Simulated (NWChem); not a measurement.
Molecule: CH4MgOS; SMILES [O](C)[Mg][SH]

```xyz
8

Mg     0.0219     0.0950     0.0001
O      0.0071    -1.6715     0.0001
C      0.0127    -3.0440    -0.0001
H      0.1675    -3.4616    -1.0153
H      0.8165    -3.4592     0.6405
H     -0.9415    -3.4657     0.3746
S      0.0536     2.3993     0.0000
H     -1.2961     2.4937     0.0001
```
Atoms are numbered in this order, from 1.

Results from NWChem. Pople sets run with spherical d functions. Geometry: optimised at PBE0/def2-SVP.

### Question
Taking PBE/6-311++G** as the yardstick, which of these has the fewest basis functions while keeping “highest occupied level (eV)” within 0.05 eV of it: PBE/6-31G*; PBE/6-31+G*; PBE/STO-3G; PBE/3-21G; PBE/6-311G**?

### Answer
PBE/6-31+G* (a larger set in the list lies outside the tolerance).
```csv
level,basis functions,highest occupied level (eV)
PBE/STO-3G,32,-0.27
PBE/3-21G,52,-5.28
PBE/6-31G*,72,-5.50
PBE/6-31+G*,88,-5.73
PBE/6-311G**,112,-5.65
PBE/6-311++G**,132,-5.77
```

The yardstick is one finite set, not the basis-set limit.
